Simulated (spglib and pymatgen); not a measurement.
## Ce2CdPd2 in P4/mbm

Space group P4/mbm (No. 127); a = b = 7.821 Å, c = 3.857 Å, α = β = γ = 90.00°

```json
[
 {"atom": "Ce", "site": "4h", "symmetry": "m.2m", "x": "0.3264", "y": "0.1736", "z": "0.5000"},
 {"atom": "Cd", "site": "2a", "symmetry": "4/m..", "x": "0.0000", "y": "0.0000", "z": "0.0000"},
 {"atom": "Pd", "site": "4g", "symmetry": "m.2m", "x": "0.1293", "y": "0.3707", "z": "0.0000"}
]
```

Problem. What layers does a cut along (110) meet, and what is the surface unit cell?

Solution. Surface mesh 3.857 Å × 11.061 Å, angle 90.0°, area 42.66 Å². The stacking repeats (up to a lateral shift) every 5.531 Å. Layers (atoms within 0.1 Å grouped), per mesh:

```json
[
 {"layer": "1", "height (Å)": "0.00", "atoms": "Pd", "gap to next (Å)": "0.49"},
 {"layer": "2", "height (Å)": "0.49", "atoms": "Ce", "gap to next (Å)": "0.85"},
 {"layer": "3", "height (Å)": "1.33", "atoms": "Cd2", "gap to next (Å)": "0.85"},
 {"layer": "4", "height (Å)": "2.18", "atoms": "Ce", "gap to next (Å)": "0.49"},
 {"layer": "5", "height (Å)": "2.67", "atoms": "Pd", "gap to next (Å)": "1.43"},
 {"layer": "6", "height (Å)": "4.10", "atoms": "Pd2 Ce2", "gap to next (Å)": "1.43"}
]
```

Structure: Materials Project mp-11965, relaxed with DFT. By spglib and pymatgen, symprec 0.01 Å.
